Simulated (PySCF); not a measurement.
Gas-phase reaction: 3 SnH4 + 2 SnF3 ⇌ 4 SnH3F + SnF2

Method: PySCF energies plus ideal-gas RRHO corrections (1 bar). † marks an energy on the PBE0/def2-TZVP geometry and frequencies. MP2 freezes the core. Open shells (unrestricted): SnF3 (multiplicity 2); the rest are closed-shell singlets. Sn: scalar-relativistic def2 core potential, no spin-orbit coupling. SnF3, SnH3F: computed as isolated molecules; such fragments, hydroxides, amides, oligomers or adducts are transient or little studied in the gas. MP2 isn't extrapolated to the basis-set limit.

M06-2X/def2-TZVP† gives ΔH°(298 K) = -216 kJ.

Question: What do PBE0/def2-QZVP†, MP2/def2-TZVPP†, ωB97X-V/def2-TZVP† give?

Answer: PBE0/def2-QZVP†: -206 kJ; MP2/def2-TZVPP†: -231 kJ; ωB97X-V/def2-TZVP†: -223 kJ. For scale, ΔH°(298 K) is -216 kJ at this level, -217 kJ at ωB97M-V/def2-TZVP†, and runs from -231 to -177 kJ over the 17 levels computed.
